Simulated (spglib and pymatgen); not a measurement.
Simulated powder pattern, Cu Kα1, λ = 1.54056 Å (kinematic, ideal powder, no thermal factors, no anomalous dispersion; the 14 strongest lines at most, above 1 %, up to 2θ = 90°):

```csv
2θ (°),I/Imax (%)
14.77,100
20.91,42
29.74,46
29.78,87
29.79,42
36.72,35
42.52,97
42.55,50
42.57,51
42.59,97
42.63,52
42.71,63
47.87,30
61.84,42
```

**Question.** Which structure gives this pattern?
(A) HfZrFe4, F-43m (No. 216), a = b = c = 7.0561 Å, α = β = γ = 90.00°
(B) Hf(AlFe)6, Immm (No. 71), a = 4.9082 Å, b = 8.4622 Å, c = 8.4871 Å, α = β = γ = 90.00°
(C) HfAlNi, P-62m (No. 189), a = b = 6.8425 Å, c = 3.4078 Å, α = β = 90.00°, γ = 120.00°
(D) HfFeSi, Pnma (No. 62), a = 6.3195 Å, b = 3.9707 Å, c = 6.8283 Å, α = β = γ = 90.00°

**Answer.** B, Hf(AlFe)6, Immm (No. 71), a = 4.9082 Å, b = 8.4622 Å, c = 8.4871 Å, α = β = γ = 90.00°

Other candidates: HfAlNi, DFT-relaxed, Materials Project mp-1078767; HfZrFe4, DFT-relaxed, Materials Project mp-1224188; HfFeSi, DFT-relaxed, Materials Project mp-1102314.

The structure is the DFT-relaxed one (GGA, GGA+U or r2SCAN) of Materials Project entry mp-1224395. Worked out with spglib and pymatgen to 0.01 Å.
